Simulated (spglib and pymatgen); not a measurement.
Space group Cm (No. 8); a = 12.557 Å, b = 3.805 Å, c = 11.461 Å, α = 90.00°, β = 105.16°, γ = 90.00°

```tsv
atom	site	symmetry	x	y	z
Y	2a	m	0.3076	0.0000	0.2053
Y	2a	m	0.1931	0.5000	0.8009
Y	2a	m	0.0005	0.0000	0.0060
Y	2a	m	0.3864	0.5000	0.5673
Mn	2a	m	0.1149	0.0000	0.4222
S	2a	m	0.2563	0.0000	0.6395
S	2a	m	0.2318	0.5000	0.3530
S	2a	m	0.1612	0.5000	0.0515
S	2a	m	0.3404	0.0000	0.9478
S	2a	m	0.4652	0.5000	0.2250
S	2a	m	0.0375	0.0000	0.7850
S	2a	m	0.0051	0.5000	0.4965
```

List the spots of the zero-order Laue zone for the beam along [011].

one of each Friedel pair, out to 0.77 1/Å (kinematic intensities, thin crystal, no double diffraction; above 0.5 % of the strongest):

```
hkl     g (1/Å)  d (Å)  I (%)
------  -------  -----  -----
200       0.165  6.060    2.8
1 1 -1    0.283  3.532    6.0
1 -1 1    0.297  3.372    8.2
400       0.330  3.030     12
3 1 -1    0.356  2.808     97
3 -1 1    0.388  2.580    100
600       0.495  2.020     20
5 -1 1    0.517  1.936     68
0 2 -2    0.556  1.799    0.9
2 -2 2    0.593  1.686     32
7 1 -1    0.619  1.615    0.8
4 2 -2    0.622  1.608    1.7
800       0.660  1.515    3.8
4 -2 2    0.670  1.492    3.3
6 2 -2    0.712  1.404    0.5
9 1 -1    0.770  1.298    6.1
```

The structure is the DFT-relaxed one (GGA, GGA+U or r2SCAN) of Materials Project entry mp-1216113. Analysis: spglib and pymatgen, 0.01 Å.
